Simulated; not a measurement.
Consider the energy of configuration A over configuration B. The value is E(A) − E(B).

Cell A: a sheet of composition Al18WH7N18 laid out as a (111) plane of AlN (zinc blende, F-43m), 44 atoms, hexagonal cell of 9.34 Å (75.5 Å²), symmetry P1 within 0.02 Å, 6.4 Å thick under 15 Å of vacuum, in-plane vectors held at the crystal's; planes from bottom to top: H7 | Al9N9 × 2 | W, its two faces unlike (dipole correction applied); added, foreign or displaced atoms, above the top plane and below the bottom plane and within the planes: NH bound through N to 3 Al at 1.90–1.93 Å; NH bound through N to 3 Al at 1.92–1.94 Å; NH bound through N to 3 Al at 1.91–1.93 Å; N bound to 4 Al at 1.83–2.06 Å; NH bound through N to 3 Al at 1.90–1.94 Å; NH bound through N to 3 Al at 1.91–1.94 Å and others; a model cell; spin state with PBE: net moment 1.0 μB a cell, k-point mesh 3×3×1.
```
CELL_PARAMETERS angstrom
      9.33913     0.00000     0.00000
     -4.66957     8.08793     0.00000
      0.00000     0.00000    21.81434
ATOMIC_POSITIONS crystal
  N  0.99973 0.99813 0.41435
  Al 0.11419 0.22041 0.44712
  N  0.12326 0.22840 0.53341
  Al 0.98404 0.00271 0.56085
  N  0.99927 0.33007 0.41818
  Al 0.10150 0.55155 0.44959
  N  0.10292 0.55345 0.53696
  Al 0.99018 0.32039 0.55905
  N  0.99998 0.66279 0.41076
  Al 0.09567 0.87584 0.44826
  N  0.09573 0.88406 0.53785
  Al 0.96086 0.65185 0.56589
  N  0.32139 0.98683 0.43632
  Al 0.44886 0.21892 0.43743
  N  0.44722 0.22762 0.52602
  Al 0.32905 0.00066 0.53077
  N  0.32703 0.32546 0.41005
  Al 0.44045 0.54993 0.43571
  N  0.44370 0.56083 0.51973
  Al 0.37264 0.35887 0.56545
  N  0.32243 0.66072 0.41494
  Al 0.44152 0.88205 0.44587
  N  0.44997 0.88665 0.53579
  Al 0.33470 0.65879 0.56055
  N  0.65793 0.99388 0.41069
  Al 0.76601 0.22291 0.43750
  N  0.77422 0.22208 0.52464
  Al 0.68225 0.00553 0.55734
  N  0.65719 0.32077 0.40406
  Al 0.76579 0.53834 0.42672
  N  0.77791 0.56087 0.51018
  Al 0.67118 0.34837 0.55262
  N  0.65948 0.66345 0.40107
  Al 0.77174 0.88267 0.43471
  N  0.77482 0.88799 0.51936
  Al 0.66825 0.66455 0.55031
  H  0.02238 0.00617 0.36797
  H  0.01148 0.34112 0.37122
  H  0.03576 0.68042 0.36551
  H  0.32048 0.31643 0.36305
  H  0.30891 0.67108 0.36860
  H  0.64179 0.99750 0.36418
  H  0.65120 0.66538 0.35409
  W  0.69049 0.52462 0.64647
```

Cell B: a sheet of composition Al18WH7N18 laid out as a (111) plane of AlN (zinc blende, F-43m), 44 atoms, hexagonal cell of 9.34 Å (75.5 Å²), symmetry P1 within 0.02 Å, 6.4 Å thick under 15 Å of vacuum, in-plane vectors held at the crystal's; planes from bottom to top: H7 | Al9N9 | Al2N9 | Al7 | W, its two faces unlike (dipole correction applied); added, foreign or displaced atoms, above the top plane and below the bottom plane and within the planes: two times NH bound through N to 3 Al at 1.91–1.92 Å; NH bound through N to 3 Al at 1.91 Å; two times NH bound through N to 3 Al at 1.90–1.92 Å; N bound to 4 Al at 1.83–2.14 Å; two times NH bound through N to 3 Al at 1.91–1.93 Å; N bound to 4 Al at 1.83–2.15 Å and others; a model cell; partly filled levels (a metallic host or states in the gap) with PBE; spin state with PBE: net moment 1.2 μB a cell, k-point mesh 3×3×1.
```xyz
44
Lattice="9.3391 0.0000 0.0000 -4.6696 8.0879 0.0000 0.0000 0.0000 21.8283" Properties=species:S:1:pos:R:3 pbc="T T T"
N     -0.0021    -0.0061     8.9670
Al     0.0364     1.8007     9.6152
N      0.0534     1.7895    11.4650
Al    -0.1120     0.0260    12.2057
N     -1.5433     2.6943     9.0226
Al    -1.5507     4.5029     9.6518
N     -1.5657     4.5167    11.5100
Al    -1.4269     2.7113    12.3009
N     -3.1247     5.3934     9.0192
Al    -3.1523     7.1764     9.6847
N     -3.2001     7.1743    11.6227
Al    -3.1183     5.3780    12.2550
N      3.0938    -0.0169     9.4520
Al     3.0952     1.8124     9.6413
N      3.0522     1.8372    11.6388
Al     3.1052    -0.0047    11.5906
N      1.5685     2.6481     8.8311
Al     1.5582     4.4841     9.3478
N      1.5513     4.4836    11.1445
Al     1.5303     2.8588    12.2235
N     -0.0406     5.4189     8.8720
Al     0.0203     7.1785     9.6624
N      0.0718     7.1823    11.5759
Al     0.1004     5.3312    12.1672
N      6.2314     0.0035     9.0009
Al     6.2660     1.7781     9.7216
N      6.3163     1.7643    11.6493
Al     6.3437    -0.0838    12.3058
N      4.6939     2.6927     9.4632
Al     4.6478     4.5133     9.6600
N      4.6478     4.5736    11.5780
Al     4.6854     2.7102    11.6147
N      3.1542     5.3940     8.8188
Al     3.1117     7.1535     9.5749
N      3.1278     7.1283    11.4169
Al     2.9601     5.3291    12.2071
H      0.0599    -0.0138     7.9388
H     -1.5920     2.6871     7.9932
H     -3.1333     5.4179     7.9903
H      1.6024     2.4662     7.8197
H     -0.2061     5.5357     7.8625
H      6.1779     0.0648     7.9749
H      3.3143     5.4277     7.8024
W      1.4078     4.5548    14.2089
```

Computed with an electronic-structure code (plane waves, PAW), its PAW set soft_1, cutoff 420 eV, 500 eV for r2SCAN. The structures are at rest with PBE, within the held lattices; other levels are single points on them. HSE06 runs on coarser k-point meshes, mended by the PBE difference between the two meshes. Neutral cells; Fermi-Dirac smearing of at most 0.05 eV in the solids, energies taken to zero width. The lattices are those relaxed with PBE or held as stated, so at other levels the solids can be strained, which adds to the spread. Larger cells are relaxed from a start prepared with the learned potential CHGNet, on a coarser mesh till forces fall under 0.03 eV/Å, which some starts already meet. A dispersion term (D3(BJ), or D4 for r2SCAN) was computed beside these levels and is taken off wherever the name lacks it. Space groups of crystals are read within 0.01 Å. Nuclei at rest; no vibrational terms. The structures are the rest points that the relaxations reached, not proven lowest. The runs are scalar-relativistic, without spin-orbit coupling. No Hubbard U is applied. Spin states are those reached from the starting moments, not proven ground states. Values are for these cell sizes.

Question: What value does HSE06 give?

Answer: 0.60 eV for A less B, so B lies lower.

Question: What do the other levels give, and how wide is the spread?

Answer: 
```
Level   value (eV)  less HSE06
------  ----------  ----------
PBE           0.35       -0.25
r2SCAN        0.62        0.02
```

The levels shown span 0.27 eV, from PBE (0.35) to r2SCAN (0.62).

The program is a quantum-chemistry and plane-wave code.
